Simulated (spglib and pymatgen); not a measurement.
This cell was written in a non-standard basis with a shifted origin.

```cif
data_AlDyGa
_chemical_formula_sum 'Al1 Dy1 Ga1'
_space_group_name_H-M_alt 'P 1'
_space_group_IT_number 1
_cell_length_a 4.41484
_cell_length_b 5.67684
_cell_length_c 5.67684
_cell_angle_alpha 95.324
_cell_angle_beta 38.950
_cell_angle_gamma 67.117
loop_
_space_group_symop_operation_xyz
  'x, y, z'
loop_
_atom_site_label
_atom_site_type_symbol
_atom_site_fract_x
_atom_site_fract_y
_atom_site_fract_z
_atom_site_occupancy
Al1 Al 0.56426 0.36391 0.87165 1
Dy1 Dy 0.06426 0.03058 0.03831 1
Ga1 Ga 0.56426 0.69725 0.20498 1
```

Task: What is the symmetry of this crystal? Give space group, standard cell and sites.

Result: Hexagonal, point group -6m2, Pearson symbol hP3; the primitive cell holds 3 atoms. Sites, in one of the equivalent choices of origin:

Space group P-6m2 (No. 187); a = 4.4148 Å, b = 4.4148 Å, c = 3.5687 Å, α = 90.00°, β = 90.00°, γ = 120.00°

| atom | site | symmetry | x | y | z |
|---|---|---|---|---|---|
| Dy | 1a | -6m2 | 0.0000 | 0.0000 | 0.0000 |
| Al | 1d | -6m2 | 0.3333 | 0.6667 | 0.5000 |
| Ga | 1f | -6m2 | 0.6667 | 0.3333 | 0.5000 |

The structure is the DFT-relaxed one (GGA, GGA+U or r2SCAN) of Materials Project entry mp-1225267. (spglib and pymatgen; tolerance 0.01 Å.)
